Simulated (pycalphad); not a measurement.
Computed with pycalphad from the COST 507 light-alloy database (1999), at 1 atm. The data set is of 1999 and partly superseded. Amounts are mole fractions of atoms.

Q: Compare equilibrium and Scheil-Gulliver solidification of Al-1.57Zn-14.83Sn (at.%).

A: Both start at the liquidus, 599 °C. In full equilibrium the last liquid goes at 217 °C (range 382 K), and at 207 °C the alloy holds fcc + bct (Sn). With no diffusion in the solid (Scheil-Gulliver, steps of 2 K) the liquid lasts to an invariant point at 197 °C (range 402 K), where the last 0.07 of it freezes; the solid then holds fcc 0.84, bct (Sn) 0.15, hcp (Zn) 0.01.

```json
[
 {"last step ahead of the change, T (°C)": "599", "liquid left there": "1.00", "liquid composition there (at.%)": "1.6 Zn, 14.8 Sn", "solids forming below it": "fcc"},
 {"last step ahead of the change, T (°C)": "214", "liquid left there": "0.16", "liquid composition there (at.%)": "6.0 Zn, 92.5 Sn", "solids forming below it": "bct (Sn) + fcc"},
 {"last step ahead of the change, T (°C)": "197", "liquid left there": "0.07", "liquid composition there (at.%)": "13.4 Zn, 85.4 Sn", "solids forming below it": "bct (Sn) + fcc + hcp (Zn)"}
]
```
Solids once formed stay as they are in this model, so peritectic reactions do not proceed; the changes are located to one step.
